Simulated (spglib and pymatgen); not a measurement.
Er(ReO$_{4}$)$_{3}$: a form to analyse

An unreduced description of a crystal follows.

```
CELL_PARAMETERS angstrom
      0.00000    -5.16714     8.77070
     -8.94975     0.00000     0.00000
      4.47488    -7.75071     0.00000
ATOMIC_POSITIONS crystal
  Er 0.37989 0.74678 0.79999
  Er 0.87989 0.24678 0.79999
  O  0.09474 0.27436 0.53831
  O  0.89528 0.58109 0.98726
  O  0.21189 0.87957 0.77257
  O  0.59474 0.79361 0.55756
  O  0.39528 0.59974 0.98726
  O  0.21189 0.58657 0.83520
  O  0.71189 0.44220 0.83520
  O  0.39528 0.08109 0.93164
  O  0.03340 0.67382 0.62104
  O  0.21189 0.94220 0.12820
  O  0.53340 0.14079 0.62104
  O  0.53340 0.17382 0.25247
  O  0.59474 0.45752 0.53831
  O  0.89528 0.09974 0.45029
  O  0.09474 0.29361 0.87440
  O  0.59474 0.77436 0.87440
  O  0.03340 0.27222 0.25247
  O  0.71189 0.08657 0.77257
  O  0.03340 0.64079 0.21944
  O  0.89528 0.04412 0.93164
  O  0.53340 0.77222 0.21944
  O  0.09474 0.95752 0.55756
  O  0.39528 0.54412 0.45029
  O  0.71189 0.37957 0.12820
  Re 0.56465 0.64580 0.97928
  Re 0.06465 0.14580 0.33496
  Re 0.06465 0.88273 0.71621
  Re 0.06465 0.52705 0.97928
  Re 0.56465 0.02705 0.71621
  Re 0.56465 0.38273 0.33496
```

Question: Find the space group, the conventional cell and the occupied Wyckoff positions.

Answer: Trigonal, point group 3m, Pearson symbol hR32; the primitive cell holds 32 atoms. Sites, in one of the equivalent choices of origin:

Space group R3c, hexagonal axes (No. 161); a = b = 8.9498 Å, c = 26.3121 Å, α = β = 90.00°, γ = 120.00°

```
atom  site  symmetry       x       y       z
----  ----  --------  ------  ------  ------
Er      6a        3.  0.0000  0.0000  0.0602
Re     18b         1  0.0085  0.3727  0.3319
O      18b         1  0.0766  0.5218  0.0090
O      18b         1  0.3394  0.1419  0.0551
O      18b         1  0.1394  0.2162  0.1162
O      18b         1  0.1184  0.2176  0.4886
```

The structure is the DFT-relaxed one (GGA, GGA+U or r2SCAN) of Materials Project entry mp-772838. Worked out with spglib and pymatgen to 0.01 Å.
